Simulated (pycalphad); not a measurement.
An equivalent pycalphad script:

```python
from pycalphad import Database, equilibrium, calculate, variables as v
import numpy as np
db = Database('COST507.tdb')
comps = ['ZN', 'MG', 'VA']
phases = ['HCP_A3', 'HCP_ZN', 'LAVES_C14', 'LIQUID', 'MG2ZN11', 'MG2ZN3', 'MG7ZN3', 'MGZN', 'MGZN2']
eq = equilibrium(db, comps, phases, {v.X('MG'): 0.346, v.T: np.arange(1150, 349, -40), v.P: 101325, v.N: 1}, output=['HM', 'SM'])
```

CALPHAD calculation (pycalphad, COST 507 light-alloy database (1999)), 1 atm. These are 1990s assessments: newer ones move some temperatures and phases. Phase fractions are per mole of atoms. Diffusion is slow at the low end, where real alloys seldom reach equilibrium.

Results at three of the temperatures:

```
T = 710.00 K, P = 101325 Pa, N = 1 mol of atoms
G = -42338 J/mol, H = 36 J/mol, S = 59.68 J/(mol K)  (SER reference)
chemical potentials (J/mol): Zn -48268, Mg -31128
phase             fraction      x(Zn)      x(Mg)
LAVES_C14           0.9741     0.6614     0.3386
LIQUID              0.0259     0.3751     0.6249
```

```
T = 630.00 K, P = 101325 Pa, N = 1 mol of atoms
G = -37725 J/mol, H = -2604 J/mol, S = 55.75 J/(mol K)  (SER reference)
chemical potentials (J/mol): Zn -43726, Mg -26382
phase             fraction      x(Zn)      x(Mg)
LAVES_C14           0.8498     0.6635     0.3365
MG2ZN3              0.1502     0.6000     0.4000
```

```
T = 430.00 K, P = 101325 Pa, N = 1 mol of atoms
G = -27590 J/mol, H = -8196 J/mol, S = 45.10 J/(mol K)  (SER reference)
chemical potentials (J/mol): Zn -33117, Mg -17143
phase             fraction      x(Zn)      x(Mg)
LAVES_C14           0.8127     0.6664     0.3336
MG2ZN3              0.1873     0.6000     0.4000
```

Changes of the phase set, refined by bisection:

```json
[
 {"T (°C)": "589.6", "phases above": "liquid", "phases below": "LAVES_C14 + liquid"},
 {"T (°C)": "415.8", "phases above": "LAVES_C14 + liquid", "phases below": "LAVES_C14 + MG2ZN3"}
]
```

Database names, with the compositions (at.%) that they take in these runs: LAVES_C14: Zn 66 Mg 33; MG2ZN3: Zn 60 Mg 40.
